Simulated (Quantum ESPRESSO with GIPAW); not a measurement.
# From a shielding tensor to span, skew and asymmetry: 17O in BaSr3O4

A GIPAW calculation (PBEsol, plane-wave PAW, Quantum ESPRESSO with GIPAW in a patched development version; no macroscopic shape term) gives this shielding tensor, in ppm and Cartesian axes, for one O site of BaSr3O4 (atom 6; bound to Ba2Sr4; site symmetry 4/mmm):

```
   -360.98        0.00        0.00
      0.00     -360.98        0.00
      0.00        0.00     -214.62
```

The cell is the Pm-3m form of a database entry, static and at 0 K, with no spin-orbit coupling beside its heavy atoms.

**Task.** Find the isotropic shielding, the principal values, span and skew, and the reduced anisotropy and asymmetry.

1. The isotropic value is a third of the trace: (-360.98 − 360.98 − 214.62) / 3 = -312.2 ppm.

2. Line positions depend to first order on the symmetric part alone, (σ + σᵀ)/2, which here differs from the tensor by rounding at most. Less the isotropic value it is

```
    -48.79        0.00        0.00
      0.00      -48.79        0.00
      0.00        0.00       97.57
```

3. For this traceless matrix D, let p = tr(D²)/6 = 2380 and q = det(D)/2 = 116119. With φ = arccos(q / p^(3/2)) / 3 = 0.00°, the eigenvalues are 2√p cos(φ + 120°·m): 97.6, -48.8 and -48.8. So σ11 = -361.0, σ22 = -361.0 and σ33 = -214.6 ppm.

4. Span Ω = σ33 − σ11 = 146.4 ppm. Skew κ = 3(σ_iso − σ22)/Ω = 1.00.

5. In the Haeberlen order, zz is the value farthest from σ_iso (-214.6), yy the nearest (-361.0). The reduced anisotropy is σ_zz − σ_iso = 97.6 ppm and η = (σ_yy − σ_xx)/(σ_zz − σ_iso) = 0.00. η = 0 and κ = ±1 follow from the axis through the site.

6. From the shielding alone, a static powder pattern of a rigid site is 146.4 ppm wide, with its peak 146.4 ppm from the most shielded edge; the quadrupolar coupling of this nucleus reshapes it and can swamp it.

Wall times in the study that this comes from, which may hold more runs than are used here (BaSr3O4, 8 atoms), all on 4 MPI ranks of Intel Xeon at 2.60GHz (Ice Lake), shared host:

| program | run | level | k-mesh | cutoff | runs | wall time |
| --- | --- | --- | --- | --- | --- | --- |
| Quantum ESPRESSO's pw.x | SCF | PBEsol | 3×3×3 | 55 Ry | 1 | 28 s |
| Quantum ESPRESSO's pw.x | SCF | PBEsol | 5×5×5 | 55 Ry | 2 | 99 to 100 s each |
| Quantum ESPRESSO's gipaw.x | NMR shieldings | PBEsol | 5×5×5 | 55 Ry | 2 | 4.1 to 4.2 min each |
| Quantum ESPRESSO's pw.x | relaxation of atoms | PBEsol | 5×5×5 | 50 Ry | 1 | 64 s |
| Quantum ESPRESSO's pw.x | SCF | PBEsol | 7×7×7 | 55 Ry | 1 | 1.9 min |
| Quantum ESPRESSO's gipaw.x | NMR shieldings | PBEsol | 7×7×7 | 55 Ry | 1 | 8.7 min |
| Quantum ESPRESSO's pw.x | SCF | LDA | 5×5×5 | 55 Ry | 1 | 60 s |
| Quantum ESPRESSO's gipaw.x | NMR shieldings | LDA | 5×5×5 | 55 Ry | 1 | 3.9 min |

Each time is that of one step. Some steps read the files of earlier runs, which need not all be listed here.

[Banner, clock, file and message-heading lines were taken out of the pw.x and gipaw.x logs.]

[Logs are printed without paths, hosts, clocks, repeated set-up lines and the standing remarks that a program may print on its own settings, such as how far it seeks lower states.]

[Hosts, paths, dates, database ids (printed as entryN), source tags and the programs' standing remarks are cut or masked in the printed files.]

[This study's Quantum ESPRESSO runs used a patched development version (8.0dev).]
